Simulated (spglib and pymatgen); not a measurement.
**Pr$_{2}$Br$_{5}$: a form to analyse**

Pr2Br5: monoclinic, a = 7.9365 Å, b = 4.2052 Å, c = 13.4970 Å, α = 90.00°, β = 90.31°, γ = 90.00°.

Problem. Compute d for (3 -2 1) and (130) and their interplanar angle.

Solution. d(3 -2 1) = 1.633 Å, d(130) = 1.380 Å, angle between normals 131.1°; both lie in the zone [-3 1 11].

Problem. Give the spacings of the planes (3 -2 -1) and (233) and the angle between them.

Solution. d(3 -2 -1) = 1.635 Å, d(233) = 1.267 Å, angle between normals 122.6°; both lie in the zone [-3 -11 13].

Problem. Compute d for (2 -1 0) and (-1 2 2) and their interplanar angle.

Solution. d(2 -1 0) = 2.886 Å, d(-1 2 2) = 1.947 Å, angle between normals 144.4°; both lie in the zone [-2 -4 3].

Structure: Materials Project mp-23169, relaxed with DFT. (spglib and pymatgen; tolerance 0.01 Å.)
